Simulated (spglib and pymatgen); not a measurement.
Space group C2/m (No. 12); a = 12.9457 Å, b = 3.4473 Å, c = 6.0651 Å, α = γ = 90.00°, β = 116.74°

```csv
atom,site,symmetry,x,y,z
Ti,4i,m,0.2570,0.0000,0.2866
V,2a,2/m,0.0000,0.0000,0.0000
S,4i,m,0.1169,0.0000,0.4481
S,4i,m,0.3661,0.0000,0.0238
```

Q: Decompose the zone-centre vibrations into irreducible representations and say which are IR or Raman active.

A: Point group 2/m, 7 atoms in the primitive cell, 21 modes. Γ = 6Ag + 3Bg + 4Au + 8Bu. Acoustic: Au + 2Bu. IR active: 3Au + 6Bu. Raman active: 6Ag + 3Bg. Silent: none. (Labels as in phonopy's character tables, standard setting.)

Structure: Materials Project mp-1025368, relaxed with DFT. Analysis: spglib and pymatgen, 0.01 Å.
